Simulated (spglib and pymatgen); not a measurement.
```
CELL_PARAMETERS angstrom
     -5.11098     5.11098     2.55241
      5.11098    -5.11098     2.55241
      5.11098     5.11098    -2.55241
ATOMIC_POSITIONS crystal
  Nb 0.14354 0.32720 0.98396
  Nb 0.84042 0.85646 0.18366
  Nb 0.34324 0.15958 0.01604
  Nb 0.67280 0.65676 0.81634
  Nb 0.96297 0.34026 0.33829
  Nb 0.37532 0.03703 0.37729
  Nb 0.00197 0.62468 0.66171
  Nb 0.65974 0.99803 0.62271
  Nb 0.52671 0.92989 0.96868
  Nb 0.44197 0.47329 0.40318
  Nb 0.96121 0.55803 0.03132
  Nb 0.07011 0.03879 0.59682
  P  0.44928 0.77515 0.26055
  P  0.81127 0.55072 0.32587
  P  0.51460 0.18873 0.73945
  P  0.22485 0.48540 0.67413
```

Task: Write the same structure as an XYZ file.

Result: 
```xyz
16
Lattice="-5.1110 5.1110 2.5524 5.1110 -5.1110 2.5524 5.1110 5.1110 -2.5524" Properties=species:S:1:pos:R:3 pbc="T T T"
Nb     5.9677     4.0903    -1.3099
Nb     1.0207     0.8567     3.8624
Nb    -0.8567     1.0207     1.2425
Nb     4.0903     4.2543     1.3099
Nb    -1.4537     4.9117     2.4629
Nb     0.1993     3.6573     0.0895
Nb     6.5646     0.1993    -0.0895
Nb     4.9117     1.4537     2.6419
Nb     7.0115     2.8903     1.2454
Nb     2.2207     1.9006     1.3070
Nb    -1.9006     2.2207     3.7978
Nb     2.8903     3.2104    -1.2454
P      2.9972    -0.3338     2.4602
P      0.3338     2.9972     2.6446
P      2.1138     5.4448    -0.0922
P      4.7771     2.1138     0.0922
```

The structure is the DFT-relaxed one (GGA, GGA+U or r2SCAN) of Materials Project entry mp-1106162. Worked out with spglib and pymatgen to 0.01 Å.
